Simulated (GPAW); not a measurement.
# Work function of S/Cu(111) at several levels

How far do functional and basis move the work function of S/Cu(111)?

Program: GPAW 26.7.0. Level of theory: GPAW, PAW setups; slab in vacuum, relaxation, in the first sound run; inputs show where later runs differ. Results are calculated unless marked as measured.

### 1. The structure

The cell holds 5 atoms: 4 Cu and 1 S. Cell: a = 2.553 Å, b = 2.553 Å, c = 26.258 Å, α = 90.0°, β = 90.0°, γ = 60.0°. Vacuum lies along c.

### 2. Relaxation

The atoms are relaxed first, since the surface dipole, and with it the work function, follows the positions of the outer layers. The lowest 2 atoms are held at bulk positions and keep their forces.

run.py

```python
import json
import numpy as np
from ase import Atoms
from ase.constraints import FixAtoms
from ase.optimize import BFGS
from gpaw import GPAW, PW

slab = Atoms(
    ['Cu', 'Cu', 'Cu', 'Cu', 'S'],
    positions=[
        [0.00000, 0.00000, 9.00000],
        [1.27633, 0.73689, 11.08423],
        [2.55266, 1.47378, 13.16847],
        [0.00000, 0.00000, 15.25270],
        [2.55266, 1.47378, 17.25785]],
    cell=[[2.55266, 0.0, 0.0], [1.27633, 2.21066, 0.0], [0.0, 0.0, 26.25785]],
    pbc=[True, True, False])

slab.calc = GPAW(mode=PW(400), xc='PBE', kpts={'size': (14, 14, 1), 'gamma': True},
                 occupations={'name': 'fermi-dirac', 'width': 0.1}, nbands='160%',
                 convergence={'density': 1e-05}, maxiter=200,
                 poissonsolver={'dipolelayer': 'xy'},
                 symmetry={'tolerance': 1e-3, 'extra_ids': [1, 1, 0, 0, 0]}, txt='slab.txt')
result = {}
slab.set_constraint(FixAtoms([0, 1]))
path = []
opt = BFGS(slab, maxstep=0.2)
opt.attach(lambda: path.append((slab.get_potential_energy(), slab.positions.tolist(), slab.get_forces().tolist())))
result['relaxed'] = bool(opt.run(fmax=0.03, steps=40))
result['path'] = path
energy = slab.get_potential_energy()
fermi = slab.calc.get_fermi_level()
v = slab.calc.get_electrostatic_potential().mean((0, 1)) - fermi
n = slab.calc.get_pseudo_density().mean((0, 1))
L = slab.cell[2, 2]
z = np.arange(len(v)) * L / len(v)
low, high = slab.positions[:, 2].min(), slab.positions[:, 2].max()
below, above = np.interp([low - 6.8, high + 6.8], z, v)
slopes = [np.interp(x, z, np.gradient(v, z)) for x in (low - 6.8, high + 6.8)]
eps = np.array([[slab.calc.get_eigenvalues(k, s) for k in range(len(slab.calc.get_ibz_k_points()))]
                for s in range(slab.calc.get_number_of_spins())]) - fermi
top, bottom = eps[eps < 0].max(), eps[eps > 0].min()
dipole = slab.get_dipole_moment()[2]
print(f'energy {energy:.4f} eV, Fermi level {fermi:.4f} eV, dipole {dipole:.5f} e A')
print(f'potential 6.8 A off the faces, from the Fermi level: lower {below:.4f} eV, upper {above:.4f} eV')
print(f'slope of the potential there: lower {slopes[0]:.5f}, upper {slopes[1]:.5f} eV/A')
print(f'nearest levels on the mesh: {top:.4f} and {bottom:.4f} eV')
print('magnetic moment', round(slab.get_magnetic_moment(), 3))
result.update(energy=energy, fermi=fermi, dipole=dipole, below=below, above=above, slopes=slopes, edges=[top, bottom],
              z=z.tolist(), v=v.tolist(), n=n.tolist(), positions=slab.positions.tolist(),
              forces=slab.get_forces(apply_constraint=False).tolist(), moments=slab.get_magnetic_moments().tolist())
json.dump(result, open('result.json', 'w'))
```

The run is started by

```bash
> OMP_NUM_THREADS=1 OPENBLAS_NUM_THREADS=1 python run.py
```

What it wrote:

```text
Step          Energy          fmax
BFGS:    0      -16.863456        0.341704
BFGS:    1      -16.865744        0.314130
BFGS:    2      -16.875821        0.106329
BFGS:    3      -16.876449        0.121824
BFGS:    4      -16.877504        0.139238
BFGS:    5      -16.878310        0.117484
BFGS:    6      -16.878939        0.087400
BFGS:    7      -16.879348        0.116690
BFGS:    8      -16.879839        0.134493
BFGS:    9      -16.880606        0.131143
BFGS:   10      -16.881770        0.094265
BFGS:   11      -16.882721        0.051549
BFGS:   12      -16.882986        0.018664
energy -16.8537 eV, Fermi level 0.7966 eV, dipole 0.00365 e A
potential 6.8 A off the faces, from the Fermi level: lower 4.8056 eV, upper 4.7122 eV
slope of the potential there: lower -0.00027, upper 0.00022 eV/A
nearest levels on the mesh: -0.0122 and 0.0502 eV
magnetic moment 0.0
```

It took 11 min on 1 thread of Arm Neoverse V2, shared host; peak memory 0.21 GiB.

Step by step:

```
step  energy less that of the first step (eV)  largest force (eV/Å)
   1                                   0.0000                0.3417
   2                                  -0.0024                0.3141
   3                                  -0.0128                0.1063
   4                                  -0.0135                0.1218
   5                                  -0.0145                0.1392
   6                                  -0.0153                0.1175
   7                                  -0.0159                0.0874
   8                                  -0.0162                0.1167
   9                                  -0.0167                0.1345
  10                                  -0.0174                0.1311
  11                                  -0.0184                0.0943
  12                                  -0.0193                0.0515
  13                                  -0.0196                0.0187
```

The atoms that moved most (Å):

```
atom     dx     dy     dz  length
  S5  0.000  0.000  0.148   0.148
 Cu4  0.000  0.000  0.040   0.040
 Cu3  0.000  0.000  0.024   0.024
```

Final coordinates:

```
Cu S
1.0
     2.55266    0.00000    0.00000
     1.27633    2.21066    0.00000
     0.00000    0.00000   26.25785
Cu S
4 1
Direct
  0.00000 0.00000 0.34275
  0.33333 0.33333 0.42213
  0.66667 0.66667 0.50243
  0.00000 0.00000 0.58241
  0.66667 0.66667 0.66287
```

Numbers from this step:

| Quantity | Value |
| --- | --- |
| dipole along the normal | 0.003653 e·Å |
| levels nearest the Fermi level on the mesh | -0.01220, 0.05017 eV from the Fermi level |
| upper work function | 4.712 eV |
| lower work function | 4.806 eV |

Electrostatic potential energy of an electron (without an applied field's), less the Fermi level, planar mean against z:

```
z (Å)  electrostatic potential energy of an electron (without an applied field's), less the Fermi level, planar mean (eV)
  0.0                                                                                                                4.76
  0.5                                                                                                                4.81
  1.0                                                                                                                4.81
  1.5                                                                                                                4.81
  2.0                                                                                                                4.81
  2.5                                                                                                                4.81
  3.0                                                                                                                4.81
  3.5                                                                                                                4.81
  4.0                                                                                                                4.80
  4.5                                                                                                                4.80
  5.0                                                                                                                4.80
  5.5                                                                                                                4.80
  6.0                                                                                                                4.78
  6.5                                                                                                                4.73
  7.0                                                                                                                4.55
  7.5                                                                                                                3.90
  8.0                                                                                                                1.55
  8.5                                                                                                               -6.99
  9.0                                                                                                               -18.7
  9.5                                                                                                               -7.08
 10.0                                                                                                             -0.0307
 10.5                                                                                                               -5.11
 11.0                                                                                                               -18.5
 11.5                                                                                                               -9.73
 12.0                                                                                                              -0.286
 12.5                                                                                                               -2.79
 13.0                                                                                                               -16.4
 13.5                                                                                                               -13.1
 14.0                                                                                                               -1.24
 14.5                                                                                                               -1.40
 15.0                                                                                                               -13.7
 15.5                                                                                                               -16.4
 16.0                                                                                                               -3.35
 16.5                                                                                                               -1.40
 17.0                                                                                                               -15.4
 17.5                                                                                                               -30.5
 18.0                                                                                                               -6.82
 18.5                                                                                                                2.35
 19.0                                                                                                                4.25
 19.5                                                                                                                4.62
 20.0                                                                                                                4.69
 20.5                                                                                                                4.71
 21.0                                                                                                                4.71
 21.5                                                                                                                4.71
 22.0                                                                                                                4.71
 22.5                                                                                                                4.71
 23.0                                                                                                                4.71
 23.5                                                                                                                4.71
 24.0                                                                                                                4.71
 24.5                                                                                                                4.71
 25.0                                                                                                                4.71
 25.5                                                                                                                4.71
 26.0                                                                                                                4.73
```

The pseudo valence density, planar mean oscillates, so the rows of the table below give means over windows of 2.1 Å about each position, cut where the curve ends. Its maxima inside the range that stand out by 2 % of the span (Å: e/Å³): 9.0: 2.41, 11.1: 2.39, 13.2: 2.40, 15.3: 2.41, 17.0: 0.619, 17.6: 0.625. Its minima: 10.1: 0.241, 12.2: 0.236, 14.3: 0.241, 16.2: 0.271, 17.4: 0.542.

Table of pseudo valence density, planar mean by z; means over each step:

```
z (Å)  pseudo valence density, planar mean (e/Å³)
 3.15                                           0
 5.25                                      2.8e-4
 7.35                                      0.0693
 9.45                                       0.929
11.55                                       0.926
13.65                                       0.929
15.75                                       0.942
17.85                                       0.417
19.95                                     0.00569
22.05                                      7.5e-6
```

The relaxation lowered the energy of the cell by 0.0196 eV (energies extrapolated to zero smearing; the optimiser's log prints free energies). The largest force left on a free atom is 0.019 eV/Å.

(Continued in part 2 of 3.)

[Logs are printed without paths, hosts, clocks, repeated set-up lines and the standing remarks that a program may print on its own settings, such as how far it seeks lower states.]

[Hosts, paths, dates, database ids (printed as entryN), source tags and the programs' standing remarks are cut or masked in the printed files.]
